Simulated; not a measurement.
# NaVO2F2 (P2_1): the host for defect calculations, part 2 of 4

Aim: the runs on the perfect crystal NaVO2F2 (P2_1) that a defect calculation needs first.

Plane-wave PAW DFT, PBEsol; relaxation of the host's cell and atoms; PAW set soft_1 (the session's first sound run).

So far: Set-up; Host cell relaxation.

## (3) Dielectric tensors of the host

The response to a uniform electric field gives the electronic dielectric tensor.

This step: plane-wave PAW DFPT, PBEsol; dielectric tensors, Born charges and zone-centre modes of the host; PAW set soft_1.

Input file eps/input.yaml:

```yaml
crystal:
  lattice:
    - [6.4029272571, 0.0, 0.0295988544]
    - [0.0, 3.547778821, 0.0]
    - [-2.4175105496, 0.0, 6.7704387244]
  atoms:
    - { symbol: Na, position: [0.3713453323, 0.7237891014, 0.7818627534] }
    - { symbol: Na, position: [0.6286546677, 0.2237891014, 0.2181372466] }
    - { symbol: V, position: [0.867186992, 0.2665478572, 0.7900050655] }
    - { symbol: V, position: [0.132813008, 0.7665478572, 0.2099949345] }
    - { symbol: O, position: [0.7212313179, 0.2693263842, 0.5631244546] }
    - { symbol: O, position: [0.2787686821, 0.7693263842, 0.4368755454] }
    - { symbol: O, position: [0.9085228591, 0.7372360126, 0.8619338417] }
    - { symbol: O, position: [0.0914771409, 0.2372360126, 0.1380661583] }
    - { symbol: F, position: [0.3733790351, 0.7221201277, 0.1113947942] }
    - { symbol: F, position: [0.6266209649, 0.2221201277, 0.8886052058] }
    - { symbol: F, position: [0.1431108889, 0.2218885169, 0.7619062621] }
    - { symbol: F, position: [0.8568891111, 0.7218885169, 0.2380937379] }
basis:
  ecutwfc: 420
hamiltonian:
  xc: pbesol
  pseudopotentials: { kind: paw, paw: { folder: soft_1 }, xc_functional: pbe }
kpoints:
  mp_grid: { grid: [4, 7, 4] }
scf:
  occupations: { method: fixed }
  max_iter: 100
phonons:
  method: dfpt
  dielectric: true
  rigid_motions: translations
```

Started as:

```
$ dft run input.yaml --threads 4 --pin off --max-ram 15073MiB --backend cpu --events-out ev --progress --plain --runs-dir out
```

Numbers of over 12 decimals in the logs are rounded to 6 here.

The log of the run:

```text
[...]
Crystal: 12 atoms, lattice volume = 154.052 Å³
Basis set: ecut = 420 eV, 2993 PW (Γ), exchange–correlation on 90×48×100 points (8 copies of the dense FFT grid, shifted against one another)
Bands: 60, of which v1, the nominal top of the filled ones, is band 48 counted from 1 (47 counted from 0)
Symmetry: 2 space group operations
k-points: 58 of 112 (irreducible under 1 space group operation, time reversal used)
[...]
SCF iter   1: F=—  HF=-14193.809477 eV  |F-HF|=—  |Δ(HF+E_count)|=         —  Δρ=3.08e-1  dr2=1.84e2  ethr=3.10e-3  ⟨swp⟩=4.0  Hψ=10403  notcnv=0  defer=328
[...]
SCF iter  20: F=-14177.554683 eV  HF=-14177.554683 eV  |F-HF|=7.28e-12  |Δ(HF+E_count)|=  3.64e-12  Δρ=8.68e-8  dr2=1.73e-11  ethr=1.00e-12  ⟨swp⟩=13.4  Hψ=18388  notcnv=0
SCF 1 converged in 20 iterations: F = -14177.554683 eV  dr2 = 1.73e-11
[...]
NSCF: frozen V_eff on 6 k-points
DFPT response loops at Γ: preconditioner auto → none (the input reference at scf.mixing.eps_inf says where Resta's filter doesn't serve); β = 0.50; Broyden in place of MSR1
── the response to a field inside a basis, on 4×8×4 k-points: an SCF that follows is theirs, and a resumed run solves both again ──
Bands: 49, of which v1, the nominal top of the filled ones, is band 48 counted from 1 (47 counted from 0)
k-points: 32 of 128 (time reversal used)
[...]
Eigensolver: Dense (32 Hₖ)
SCF iter   1: F=—  HF=-14177.393191 eV  |F-HF|=—  |Δ(HF+E_count)|=         —  Δρ=4.64e-4  dr2=8.17e-5  ethr=1.00e-1
[...]
SCF iter   7: F=-14177.393326 eV  HF=-14177.393326 eV  |F-HF|=1.81e-9  |Δ(HF+E_count)|=   7.16e-8  Δρ=4.35e-6  dr2=3.06e-8  ethr=1.06e-10
SCF 1 converged in 7 iterations: F = -14177.393326 eV  dr2 = 3.06e-8
[...]
SCF converged after 20 iterations
Free energy (F): -14177.554683 eV
[...]
Internal energy: -14177.554683 eV  (E = F + TS)
E sigma→0 (E₀):  -14177.554683 eV
Fermi energy:    2.831139 eV
[...]
--- Band table (eV; the first three rows and the last of 58) ---
[...]
[... further k-points left out ...]
--- Phonons (Γ-DFPT): 18 representative perturbations + reference, on 58 of 112 k-points (Σ response iterations 72) ---
  k mesh reduced under 1 symmetry operation, with k and −k counted as one. Each operation leaves every solved perturbation unchanged. A smaller set is not considered because the run solves the response to a homogeneous field
  ASR residual: 5.842e-4 → 0.000e0 eV/Å²; symmetrization residual: 1.103e-5 eV/Å²
  ASR residual per site (eV/Å²): 5.84e-4 5.84e-4 1.13e-4 1.13e-4 3.46e-4 3.46e-4 2.00e-5 2.00e-5 4.91e-5 4.91e-5 6.12e-5 6.12e-5
  Γ frequencies (cm⁻¹): 0.00 0.00 0.00 69.95 104.21 107.23 118.99 128.47 133.80 136.43 167.28 173.10 184.43 201.77 217.57 222.00 224.04 235.49 260.91 263.25 292.30 295.53 296.92 318.71 367.51 373.91 400.36 426.12 486.74 505.45 542.90 560.73 579.66 633.43 [...]
  ε∞ (high-frequency dielectric tensor):
        2.552746    -0.000000     0.105275
       -0.000000     4.561885    -0.000000
        0.105275    -0.000000     2.878634
  ε⁰ (static dielectric tensor: ions relaxed, cell fixed):
        7.863631    -0.000000    -0.090783
       -0.000000    21.369702     0.000000
       -0.090783     0.000000     6.052362
  ε⁰ − ε∞ (ionic part):
        5.310885    -0.000000    -0.196058
       -0.000000    16.807816     0.000000
       -0.196058     0.000000     3.173728
  softest optical mode at Γ: 69.95 cm⁻¹; the repairs (sum rule, projections) moved no ω² at Γ by more than (3.89 cm⁻¹)²
  Born effective charges Z* (e; rows j = field, columns β = displacement):
    site 0:
         1.41820   -0.00380    0.02817
         0.00879    1.05221   -0.04563
        -0.05183   -0.01301    1.22872
    site 1:
         1.41820    0.00380    0.02817
        -0.00879    1.05221    0.04563
        -0.05183    0.01301    1.22872
    site 2:
         3.32218    0.10646    0.06751
        -0.03814    7.36863    0.21732
         0.05686    0.63932    3.48652
    site 3:
         3.32218   -0.10646    0.06751
         0.03814    7.36863   -0.21732
         0.05686   -0.63932    3.48652
    site 4:
        -0.65137   -0.01572   -0.36300
        -0.03516   -0.52111   -0.17668
        -0.42189   -0.07072   -2.20538
    site 5:
        -0.65137    0.01572   -0.36300
         0.03516   -0.52111    0.17668
        -0.42189    0.07072   -2.20538
    site 6:
        -0.64595   -0.11248   -0.14924
        -0.05646   -5.84030   -0.41243
        -0.14534   -0.57987   -1.19336
    site 7:
        -0.64595    0.11248   -0.14924
         0.05646   -5.84030    0.41243
        -0.14534    0.57987   -1.19336
    site 8:
        -1.73663    0.06588    0.30111
         0.02716   -1.02996   -0.10117
         0.26862   -0.00227   -0.72351
    site 9:
        -1.73663   -0.06588    0.30111
        -0.02716   -1.02996    0.10117
         0.26862    0.00227   -0.72351
    site 10:
        -1.70644    0.08264    0.11544
[...]
site 11:
[...]
Z* charge neutrality: 4.679e-3 e pre-enforcement
  solved inside a basis spanned on kpoints, on 4×8×4 k-points, its susceptibility summed on 6×12×6: ε∞ is read to err by 1.5e-2, Z* by 3.1e-2 e (field_mesh: kpoints solves on kpoints); Z* is corrected for what the basis lacks
  optical modes at Γ without the LO–TO term, one row a degenerate level:
      ω (cm⁻¹)  modes    IR ((D/Å)²/amu)
[...]
optical modes at Γ + LO–TO along q̂ = [1.0000, 0.0000, 0.0000]:
      ω (cm⁻¹)  modes    IR ((D/Å)²/amu)
[...]
optical modes at Γ + LO–TO along q̂ = [0.0000, 1.0000, 0.0000]:
      ω (cm⁻¹)  modes    IR ((D/Å)²/amu)
[...]
optical modes at Γ + LO–TO along q̂ = [0.0000, 0.0000, 1.0000]:
      ω (cm⁻¹)  modes    IR ((D/Å)²/amu)
[...]
373.91      1             0.0061
        383.33      1             4.3777
        401.75      1             0.3611
        426.12      1             9.0868
        500.97      1             8.9180
        505.45      1             3.0746
        542.90      1             6.7539
        562.31      1            13.6251
        579.66      1            99.3327
        645.06      1             3.2207
       1051.79      1             0.0458
       1069.95      1            26.6964
```

Wall time 7.5 min (4 threads of Arm Neoverse V2, shared host); peak memory 2.7 GiB.

Reading the cycles: dr2 is the Hartree energy of the density residual (eV), the measure of convergence; HF is the Harris–Foulkes estimate of the energy, which meets the free energy F at convergence.

Electronic dielectric tensor:

```
2.55 0.00 0.11
0.00 4.56 0.00
0.11 0.00 2.88
```

Static dielectric tensor:

```
 7.86  0.00 -0.09
 0.00 21.37  0.00
-0.09  0.00  6.05
```

The principal values of the electronic dielectric tensor are 2.52, 2.91 and 4.56. The principal values of the static dielectric tensor are 6.05, 7.87 and 21.37.

## (4) Primitive cell on a dense mesh

A dense mesh gives the host's converged energy, against which the supercell's sampling is tested.

This step: plane-wave PAW DFT, PBEsol; single point of the host's primitive cell on a dense mesh; PAW set soft_1.

dense/input.yaml, as its differences from eps/input.yaml of step 3:

```diff
@@ -20,2 +20,3 @@
   ecutwfc: 420
+  xc_grid: 2
 hamiltonian:
@@ -24,9 +25,5 @@
 kpoints:
-  mp_grid: { grid: [4, 7, 4] }
+  mp_grid: { grid: [5, 8, 4] }
 scf:
-  occupations: { method: fixed }
-  max_iter: 100
-phonons:
-  method: dfpt
-  dielectric: true
-  rigid_motions: translations
+  occupations: { method: fermi_dirac, width: 0.01 }
+  max_iter: 80
```

The log of the run:

```text
[...]
Crystal: 12 atoms, lattice volume = 154.052 Å³
Basis set: ecut = 420 eV, 2993 PW (Γ), exchange–correlation on 90×48×100 points (8 copies of the dense FFT grid, shifted against one another)
Bands: 60, of which v1, the nominal top of the filled ones, is band 48 counted from 1 (47 counted from 0)
Symmetry: 2 space group operations
[...]
k-points: 55 of 160 (time reversal used)
[...]
SCF iter   1: F=—  HF=-14193.809954 eV  |F-HF|=—  |Δ(HF+E_count)|=         —  Δρ=3.08e-1  dr2=1.84e2  ethr=3.10e-3  ⟨swp⟩=6.0  Hψ=10985  notcnv=0
[...]
SCF iter  15: F=-14177.554746 eV  HF=-14177.554746 eV  |F-HF|=8.89e-9  |Δ(HF+E_count)|=   1.53e-7  Δρ=5.87e-6  dr2=4.96e-8  ethr=1.60e-10  ⟨swp⟩=9.3  Hψ=7621  notcnv=0
SCF 1 converged in 15 iterations: F = -14177.554746 eV  dr2 = 4.96e-8
[...]
SCF converged after 15 iterations
Free energy (F): -14177.554746 eV
[...]
Internal energy: -14177.554746 eV  (E = F + TS)
E sigma→0 (E₀):  -14177.554746 eV
Fermi energy:    3.989149 eV
[...]
```

The job ended after 17 s (4 threads; peak memory 0.68 GiB; 69 s of CPU time).

## (5) Self-consistent run

This step: plane-wave PAW DFT, PBEsol; single point of the defect-free supercell, a test of its k-points; PAW set soft_1.

System of this step: NaVO2F2 (P2_1). The structure is monoclinic, space group P2_1 (No. 4). Conventional cell: a = 6.403 Å, b = 3.548 Å, c = 7.189 Å, α = 90.00°, β = 109.39°, γ = 90.00°. Nearest to Na lie 5 F at 2.27 to 2.37 Å and 1 O at 2.36 Å. V has 3 O at 1.59 to 1.94 Å and 2 F at 1.85 to 1.90 Å nearest. Nearest to O lie 1 V at 1.59 Å and 1 Na at 2.36 Å. O has 2 V at 1.74 to 1.94 Å nearest. Nearest to F lie 1 V at 1.90 Å and 3 Na at 2.36 to 2.37 Å. Nearest to F lie 1 V at 1.85 Å and 2 Na at 2.27 to 2.28 Å. Farther neighbours and most contacts between anions are not listed.

Input file pristine.sampling/input.yaml:

```yaml
crystal:
  lattice:
    - [6.4029272571, 3.547778821, 0.0295988544]
    - [-6.4029272571, 3.547778821, -0.0295988544]
    - [-2.4175105496, 0.0, 6.7704387244]
  atoms:
    - { symbol: Na, position: [0.0475672168, 0.6762218845, 0.7818627534] }
    - { symbol: Na, position: [0.5475672168, 0.1762218845, 0.7818627534] }
    - { symbol: Na, position: [0.4262218845, 0.7975672168, 0.2181372466] }
    - { symbol: Na, position: [0.9262218845, 0.2975672168, 0.2181372466] }
    - { symbol: V, position: [0.0668674246, 0.1996804326, 0.7900050655] }
    - { symbol: V, position: [0.5668674246, 0.6996804326, 0.7900050655] }
    - { symbol: V, position: [0.4496804326, 0.3168674246, 0.2099949345] }
    - { symbol: V, position: [0.9496804326, 0.8168674246, 0.2099949345] }
    - { symbol: O, position: [0.4952788511, 0.7740475332, 0.5631244546] }
    - { symbol: O, position: [0.9952788511, 0.2740475332, 0.5631244546] }
    - { symbol: O, position: [0.0240475332, 0.7452788511, 0.4368755454] }
    - { symbol: O, position: [0.5240475332, 0.2452788511, 0.4368755454] }
    - { symbol: O, position: [0.3228794358, 0.4143565767, 0.8619338417] }
    - { symbol: O, position: [0.8228794358, 0.9143565767, 0.8619338417] }
    - { symbol: O, position: [0.1643565767, 0.0728794358, 0.1380661583] }
    - { symbol: O, position: [0.6643565767, 0.5728794358, 0.1380661583] }
    - { symbol: F, position: [0.0477495814, 0.6743705463, 0.1113947942] }
    - { symbol: F, position: [0.5477495814, 0.1743705463, 0.1113947942] }
    - { symbol: F, position: [0.4243705463, 0.7977495814, 0.8886052058] }
    - { symbol: F, position: [0.9243705463, 0.2977495814, 0.8886052058] }
    - { symbol: F, position: [0.1824997029, 0.039388814, 0.7619062621] }
    - { symbol: F, position: [0.6824997029, 0.539388814, 0.7619062621] }
    - { symbol: F, position: [0.289388814, 0.4324997029, 0.2380937379] }
    - { symbol: F, position: [0.789388814, 0.9324997029, 0.2380937379] }
basis:
  ecutwfc: 420
  xc_grid: 2
hamiltonian:
  xc: pbesol
  pseudopotentials: { kind: paw, paw: { folder: soft_1 }, xc_functional: pbe }
kpoints:
  mp_grid: { grid: [1, 1, 1], shift: [0.25, 0.25, 0.25] }
scf:
  occupations: { method: fermi_dirac, width: 0.01 }
  max_iter: 80
```

The log of the run:

```text
[...]
Crystal: 24 atoms, lattice volume = 308.105 Å³
Basis set: ecut = 420 eV, 6021 PW (Γ), exchange–correlation on 100×100×100 points (8 copies of the dense FFT grid, shifted against one another)
Bands: 120, of which v1, the nominal top of the filled ones, is band 96 counted from 1 (95 counted from 0)
Symmetry: 2 space group operations
k-points: 1
[...]
SCF iter   1: F=—  HF=-28387.102846 eV  |F-HF|=—  |Δ(HF+E_count)|=         —  Δρ=3.12e-1  dr2=3.82e2  ethr=3.10e-3  ⟨swp⟩=6.0  Hψ=387  notcnv=0  defer=7
[...]
SCF iter  16: F=-28354.649152 eV  HF=-28354.649151 eV  |F-HF|=1.42e-7  |Δ(HF+E_count)|=   1.33e-8  Δρ=6.79e-6  dr2=1.76e-7  ethr=1.60e-10  ⟨swp⟩=1.0  Hψ=262  notcnv=0
SCF 1 converged in 16 iterations: F = -28354.649152 eV  dr2 = 1.76e-7
[...]
SCF converged after 16 iterations
Free energy (F): -28354.649152 eV
[...]
Internal energy: -28354.649152 eV  (E = F + TS)
E sigma→0 (E₀):  -28354.649152 eV
Fermi energy:    4.243402 eV
[...]
```

Wall time 2.2 s (4 threads); peak memory 0.52 GiB; 7.8 s of CPU time.

Numbers from this step:

```
energy over dense mesh : 0.01918 eV/atom
```

(Continued in part 3 of 4.)

[Logs are printed without paths, hosts, clocks, repeated set-up lines and the standing remarks that a program may print on its own settings, such as how far it seeks lower states.]

[Hosts, paths, dates, database ids (printed as entryN), source tags and the programs' standing remarks are cut or masked in the printed files.]

[Runs of the host that timed out are not shown.]

[For some hosts the program warned that the k-mesh of the response run may be too coarse for force constants and the static dielectric constant; such warnings are not always shown.]
